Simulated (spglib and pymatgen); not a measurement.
# Cs(AsRu)$_{2}$ in I4/mmm

Space group I4/mmm (No. 139); a = 4.0641 Å, b = 4.0641 Å, c = 14.8009 Å, α = 90.00°, β = 90.00°, γ = 90.00°

```json
[
 {"atom": "Cs", "site": "2a", "symmetry": "4/mmm", "x": "0.0000", "y": "0.0000", "z": "0.0000"},
 {"atom": "As", "site": "4e", "symmetry": "4mm", "x": "0.0000", "y": "0.0000", "z": "0.3388"},
 {"atom": "Ru", "site": "4d", "symmetry": "-4m2", "x": "0.0000", "y": "0.5000", "z": "0.2500"}
]
```

All As atoms are moved by 0.15 Å along [111], the rest is kept.

Task: What space group results, and how do the sites split?

Result: Monoclinic, point group m (order 2, from 16), Pearson symbol mS10. Geometry alone; nothing is said of energy. Sites in one of the equivalent settings:

Space group Cm (No. 8); a = 5.7476 Å, b = 5.7476 Å, c = 7.9389 Å, α = 90.00°, β = 111.22°, γ = 90.00°

```
atom  site  symmetry       x       y       z
----  ----  --------  ------  ------  ------
Cs      2a         m  0.0000  0.0000  0.0000
As      2a         m  0.3388  0.0000  0.6965
As      2a         m  0.1612  0.5000  0.3413
Ru      4b         1  0.5000  0.2500  0.5000
```

Coordinates from mp-570837 of the Materials Project (computed, not measured). (spglib and pymatgen; tolerance 0.01 Å.)
